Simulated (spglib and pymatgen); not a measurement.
Simulated powder pattern, Fe Kα, λ = 1.93735 Å (kinematic, ideal powder, no thermal factors, no anomalous dispersion; the 14 strongest lines at most, above 1 %, up to 2θ = 90°):

```json
[
 {"2θ (°)": "11.04", "I/Imax (%)": "100"},
 {"2θ (°)": "36.95", "I/Imax (%)": "38"},
 {"2θ (°)": "40.89", "I/Imax (%)": "90"},
 {"2θ (°)": "45.04", "I/Imax (%)": "31"},
 {"2θ (°)": "45.28", "I/Imax (%)": "17"},
 {"2θ (°)": "53.01", "I/Imax (%)": "33"},
 {"2θ (°)": "57.52", "I/Imax (%)": "6.7"},
 {"2θ (°)": "65.02", "I/Imax (%)": "30"},
 {"2θ (°)": "66.19", "I/Imax (%)": "7.7"},
 {"2θ (°)": "77.72", "I/Imax (%)": "12"},
 {"2θ (°)": "79.74", "I/Imax (%)": "15"},
 {"2θ (°)": "82.60", "I/Imax (%)": "6.5"},
 {"2θ (°)": "82.77", "I/Imax (%)": "19"},
 {"2θ (°)": "88.63", "I/Imax (%)": "9.0"}
]
```

To which candidate does the pattern belong?
A) Li2HfN2, P-3m1 (No. 164), a = b = 3.2371 Å, c = 5.4236 Å, α = β = 90.00°, γ = 120.00°
B) HfBrN, R-3m, hexagonal axes (No. 166), a = b = 3.6045 Å, c = 30.1975 Å, α = β = 90.00°, γ = 120.00°
C) H4BrN, P-43m (No. 215), a = b = c = 4.0001 Å, α = β = γ = 90.00°
D) ZrBrN, Pmmn, origin choice 1 (No. 59), a = 3.6197 Å, b = 4.1193 Å, c = 9.0224 Å, α = β = γ = 90.00°

B, HfBrN, R-3m, hexagonal axes (No. 166), a = b = 3.6045 Å, c = 30.1975 Å, α = β = 90.00°, γ = 120.00°

Other candidates: ZrBrN, DFT-relaxed, Materials Project mp-570157; H4BrN, DFT-relaxed, Materials Project mp-36248; Li2HfN2, DFT-relaxed, Materials Project mp-1097065.

Coordinates from mp-30302 of the Materials Project (computed, not measured). By spglib and pymatgen, symprec 0.01 Å.
